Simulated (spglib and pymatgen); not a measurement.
Total pair distribution g(r) of the ideal crystal, all pairs weighted alike, broadened by a Gaussian of σ = 0.08 Å:

```csv
r (Å),g(r)
2.2,0.00
2.3,0.09
2.4,1.67
2.5,6.72
2.6,6.01
2.7,1.21
2.8,0.05
2.9,0.00
3.0,0.04
3.1,0.53
3.2,2.08
3.3,3.92
3.4,3.36
3.5,1.92
3.6,0.87
3.7,0.36
3.8,1.22
3.9,1.87
4.0,0.99
4.1,0.37
4.2,0.85
4.3,0.70
4.4,0.13
4.5,0.21
4.6,1.26
4.7,1.97
4.8,1.06
4.9,0.47
5.0,0.58
5.1,0.70
5.2,0.99
5.3,2.45
5.4,2.63
5.5,0.78
5.6,0.24
5.7,0.53
5.8,0.56
5.9,1.00
6.0,1.45
```

Q: Pick the candidate that matches the pair distribution.
A. ZrCl3, C2/m (No. 12), a = 23.3034 Å, b = 13.3928 Å, c = 6.8618 Å, α = γ = 90.00°, β = 106.69°
B. ZrCl2, R-3, hexagonal axes (No. 148), a = b = 13.2139 Å, c = 9.0018 Å, α = β = 90.00°, γ = 120.00°
C. ZrCl3, P-31m (No. 162), a = b = 6.2595 Å, c = 6.6182 Å, α = β = 90.00°, γ = 120.00°
D. ZrO2, Pbca (No. 61), a = 5.0981 Å, b = 10.0931 Å, c = 5.2714 Å, α = β = γ = 90.00°

A: A, ZrCl3, C2/m (No. 12), a = 23.3034 Å, b = 13.3928 Å, c = 6.8618 Å, α = γ = 90.00°, β = 106.69°

Other candidates: ZrO2, DFT-relaxed, Materials Project mp-1190186; ZrCl3, DFT-relaxed, Materials Project mp-569391; ZrCl2, DFT-relaxed, Materials Project mp-571537.

Structure: Materials Project mp-1192044, relaxed with DFT. Analysis: spglib and pymatgen, 0.01 Å.
